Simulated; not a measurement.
**What each level gives and costs: K2ScInCl6 (P1, 10 atoms in the cell)**

Cell: a = 7.7949 Å, b = 7.7949 Å, c = 7.7949 Å, α = 60.00°, β = 60.00°, γ = 60.00°.

Program: an electronic-structure code, default PAW files made with PBE; each row names its functional.

Base settings: basis.ecutwfc = 420 eV; kpoints.mp_grid.grid = 2 2 2; hamiltonian.xc = hse06; hamiltonian.pseudopotentials = {kind: paw} (the program's default PAW files); scf.occupations.method = gaussian; scf.occupations.width = 0.01 eV.

Differences are taken from HSE06, a reference of convenience: it is no measurement, and no ranking of the functionals follows.

Core times come from one kind of shared machine and are given to one figure; runs under 30 s give none.

The starting cell comes from a database of computed structures (which also holds hypothetical and non-ambient phases and stackings), without a prior relaxation at this level. Its atoms were displaced at random from the sites of space group no. 225. In the base run, forces exceed 1 eV/Å. The program's pressure includes its estimate of the finite-basis (Pulay) stress.

| level | gap on the mesh less reference (eV) | pressure less reference (GPa) | largest difference in the force on any atom (eV/Å) | core time / reference (rough) |
|---|---|---|---|---|
| PBEsol | -1.067 | -0.92 | 0.125 | – |
| PBE0 | 0.729 | -0.03 | 0.009 | 1 |
| HSE06 | 0.000 | 0.00 | 0.000 | 1 |

PBEsol ran in under 30 s, against roughly 100 s for HSE06.

Keys are those of the program.
